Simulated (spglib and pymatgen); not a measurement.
Space group I4₁/amd, origin choice 1 (No. 141); a = b = 6.7342 Å, c = 5.9138 Å, α = β = γ = 90.00°

| atom | site | symmetry | x | y | z |
|---|---|---|---|---|---|
| Lu | 4a | -4m2 | 0.0000 | 0.0000 | 0.0000 |
| P | 4b | -4m2 | 0.0000 | 0.0000 | 0.5000 |
| O | 16h | .m. | 0.3225 | 0.0000 | 0.0869 |

In the conventional cell, repeated periodically, the Lu atom at (0.0000, 0.0000, 0.0000) of the first cell is replaced by Sc; no atom relaxes.

Question: What space group results, and how do the sites split?

Answer: Tetragonal, point group -42m (order 8, from 16), Pearson symbol tP24. Geometry alone; nothing is said of energy. Sites in one of the equivalent settings:

Space group P-4m2 (No. 115); a = b = 6.7342 Å, c = 5.9138 Å, α = β = γ = 90.00°

```csv
atom,site,symmetry,x,y,z
Sc,1a,-4m2,0.0000,0.0000,0.0000
Lu,2g,2mm.,0.0000,0.5000,0.2500
P,2g,2mm.,0.5000,0.0000,0.2500
P,1d,-4m2,0.0000,0.0000,0.5000
O,4j,.m.,0.0000,0.1775,0.3369
O,4j,.m.,0.3225,0.0000,0.0869
O,4k,.m.,0.3225,0.5000,0.1631
O,4k,.m.,0.5000,0.1775,0.4131
Lu,1c,-4m2,0.5000,0.5000,0.5000
P,1b,-4m2,0.5000,0.5000,0.0000
```

Coordinates from mp-2940 of the Materials Project (computed, not measured). Worked out with spglib and pymatgen to 0.01 Å.
